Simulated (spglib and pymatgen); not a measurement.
This cell was written in a non-standard basis with a shifted origin.

```
Ti6AgS12
1.0
    4.41681     5.14379     5.37977
   -2.52720   -10.28758     5.37977
    2.52720     0.00000    -5.37977
Ag S Ti
1 12 6
Cartesian
  1.51023  -2.90701   2.00391
  0.99008  -4.63255   7.22589
  3.51728  -1.18148   1.84612
  3.46960   2.23678   1.85952
  0.80930  -6.32547  -0.52738
  2.21115   0.51145   4.53520
  2.23952  -2.90701   4.55817
 -1.71790  -9.77613   4.85239
 -0.44915  -8.05080   2.14830
  2.21115  -6.32547   4.53520
 -0.49683  -4.63255   2.16170
  2.03037  -1.18148  -3.21807
  0.78093  -2.90701  -0.55035
  4.32086   3.95059   3.36688
  4.42993  -2.90701   3.36440
  3.11641  -1.19320   6.02072
  3.11641  -4.62082   6.02072
  4.32086   0.52297   3.36688
  5.53453   2.23678   0.64342
```

### Question
Find the space group, the conventional cell and the occupied Wyckoff positions.

### Answer
Monoclinic, point group 2/m, Pearson symbol mS38; the primitive cell holds 19 atoms. Sites, in one of the equivalent choices of origin:

Space group C2/m (No. 12); a = 13.8880 Å, b = 10.2876 Å, c = 5.9438 Å, α = 90.00°, β = 115.16°, γ = 90.00°

| atom | site | symmetry | x | y | z |
|---|---|---|---|---|---|
| Ti | 8j | 1 | 0.2485 | 0.1666 | 0.2534 |
| Ti | 4i | m | 0.2437 | 0.0000 | 0.7471 |
| Ag | 2b | 2/m | 0.0000 | 0.5000 | 0.0000 |
| S | 8j | 1 | 0.1361 | 0.1677 | 0.4705 |
| S | 8j | 1 | 0.3608 | 0.1677 | 0.0293 |
| S | 4i | m | 0.3611 | 0.0000 | 0.5252 |
| S | 4i | m | 0.3638 | 0.5000 | 0.0268 |

Structure: Materials Project mp-675920, relaxed with DFT. Worked out with spglib and pymatgen to 0.01 Å.
